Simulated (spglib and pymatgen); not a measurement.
Simulated powder pattern, Fe Kα, λ = 1.93735 Å (kinematic, ideal powder, no thermal factors, no anomalous dispersion; the 14 strongest lines at most, above 1 %, up to 2θ = 90°):

| 2θ (°) | I/Imax (%) |
|---|---|
| 41.14 | 23 |
| 44.04 | 12 |
| 47.46 | 33 |
| 47.77 | 100 |
| 50.36 | 40 |
| 64.59 | 12 |
| 66.74 | 6.9 |
| 72.94 | 9.4 |
| 79.00 | 15 |
| 88.61 | 18 |
| 89.30 | 3.4 |

Question: Pick the candidate that matches the pattern.
A) Sb2S3, Pmn2₁ (No. 31), a = 3.8774 Å, b = 12.2011 Å, c = 11.2143 Å, α = β = γ = 90.00°
B) Cs2Sb, Pnma (No. 62), a = 16.3429 Å, b = 6.4420 Å, c = 11.2824 Å, α = β = γ = 90.00°
C) Ag3Sb, Pmm2 (No. 25), a = 3.2594 Å, b = 4.8137 Å, c = 5.1677 Å, α = β = γ = 90.00°
D) Sb2Se3, Pnma (No. 62), a = 12.3621 Å, b = 4.0016 Å, c = 11.7136 Å, α = β = γ = 90.00°

Answer: C, Ag3Sb, Pmm2 (No. 25), a = 3.2594 Å, b = 4.8137 Å, c = 5.1677 Å, α = β = γ = 90.00°

Other candidates: Sb2S3, DFT-relaxed, Materials Project mp-1189633; Cs2Sb, DFT-relaxed, Materials Project mp-1191118; Sb2Se3, DFT-relaxed, Materials Project mp-2160.

Structure: Materials Project mp-2273, relaxed with DFT. Analysis: spglib and pymatgen, 0.01 Å.
